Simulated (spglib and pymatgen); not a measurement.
## Tm(Al2Fe)4 in I4/mmm

```cif
data_Al16Fe8Tm2
_chemical_formula_sum 'Tm2 Al16 Fe8'
_space_group_name_H-M_alt 'I4/mmm'
_space_group_IT_number 139
_space_group_name_Hall '-I 4 2'
_cell_length_a 8.67203
_cell_length_b 8.67203
_cell_length_c 5.02886
_cell_angle_alpha 90.000
_cell_angle_beta 90.000
_cell_angle_gamma 90.000
loop_
_atom_site_label
_atom_site_type_symbol
_atom_site_symmetry_multiplicity
_atom_site_Wyckoff_symbol
_atom_site_fract_x
_atom_site_fract_y
_atom_site_fract_z
_atom_site_occupancy
Tm1 Tm 2 a 0.00000 0.00000 0.00000 1
Al1 Al 8 i 0.00000 0.33783 0.00000 1
Al2 Al 8 j 0.00000 0.21936 0.50000 1
Fe1 Fe 8 f 0.25000 0.25000 0.25000 1
```

Q: What layers does a cut along (100) meet, and what is the surface unit cell?

A: Surface mesh 5.029 Å × 8.672 Å, angle 90.0°, area 43.61 Å². The stacking repeats (up to a lateral shift) every 4.336 Å. Layers (atoms within 0.1 Å grouped), per mesh:

| layer | height (Å) | atoms | gap to next (Å) |
|---|---|---|---|
| 1 | 0.00 | Al | 0.50 |
| 2 | 0.50 | Al | 0.27 |
| 3 | 0.76 | Fe4 | 0.27 |
| 4 | 1.03 | Al | 0.50 |
| 5 | 1.52 | Al | 1.41 |
| 6 | 2.93 | Al4 Tm | 1.41 |

The structure is the DFT-relaxed one (GGA, GGA+U or r2SCAN) of Materials Project entry mp-1104873. (spglib and pymatgen; tolerance 0.01 Å.)
